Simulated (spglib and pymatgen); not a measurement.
An unreduced description of a crystal follows.

```
CELL_PARAMETERS angstrom
      0.00000     0.00000     6.87463
      1.98963    -3.44614     6.87463
      5.96889    -3.44614     0.00000
ATOMIC_POSITIONS crystal
  Ce 0.98167 0.73267 0.57751
  Ce 0.54127 0.73267 0.24418
  O  0.88813 0.73267 0.24418
  O  0.63481 0.73267 0.57751
  S  0.26147 0.73267 0.91085
```

Question: Find the space group, the conventional cell and the occupied Wyckoff positions.

Answer: Trigonal, point group -3m, Pearson symbol hP5; the primitive cell holds 5 atoms. Sites, in one of the equivalent choices of origin:

Space group P-3m1 (No. 164); a = b = 3.979 Å, c = 6.875 Å, α = β = 90.00°, γ = 120.00°

```csv
atom,site,symmetry,x,y,z
Ce,2d,3m.,0.3333,0.6667,0.2798
S,1a,-3m.,0.0000,0.0000,0.0000
O,2d,3m.,0.6667,0.3333,0.3733
```

The structure is the DFT-relaxed one (GGA, GGA+U or r2SCAN) of Materials Project entry mp-3972. Analysis: spglib and pymatgen, 0.01 Å.
